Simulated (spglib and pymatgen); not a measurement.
Simulated powder pattern, Co Kα, λ = 1.79026 Å (kinematic, ideal powder, no thermal factors, no anomalous dispersion; the 14 strongest lines at most, above 1 %, up to 2θ = 90°):

| 2θ (°) | I/Imax (%) |
|---|---|
| 21.53 | 4.4 |
| 35.52 | 40 |
| 41.92 | 100 |
| 43.87 | 5.8 |
| 51.11 | 13 |
| 63.79 | 13 |
| 68.16 | 36 |
| 75.19 | 42 |
| 86.01 | 5.1 |

Question: Which structure gives this pattern?
(A) Cr2CuO4, Fd-3m, origin choice 1 (No. 227), a = b = c = 8.3001 Å, α = β = γ = 90.00°
(B) CuRhO2, R-3m, hexagonal axes (No. 166), a = b = 3.0859 Å, c = 17.0653 Å, α = β = 90.00°, γ = 120.00°
(C) MnCuO2, C2/m (No. 12), a = 5.5752 Å, b = 2.8928 Å, c = 5.8746 Å, α = γ = 90.00°, β = 103.97°
(D) V2CuO6, P-1 (No. 2), a = 3.6544 Å, b = 4.9677 Å, c = 6.7955 Å, α = 76.73°, β = 85.37°, γ = 74.00°

Answer: A, Cr2CuO4, Fd-3m, origin choice 1 (No. 227), a = b = c = 8.3001 Å, α = β = γ = 90.00°

Other candidates: CuRhO2, DFT-relaxed, Materials Project mp-14116; V2CuO6, DFT-relaxed, Materials Project mp-2234110; MnCuO2, DFT-relaxed, Materials Project mp-510589.

Structure: Materials Project mp-504573, relaxed with DFT. Analysis: spglib and pymatgen, 0.01 Å.
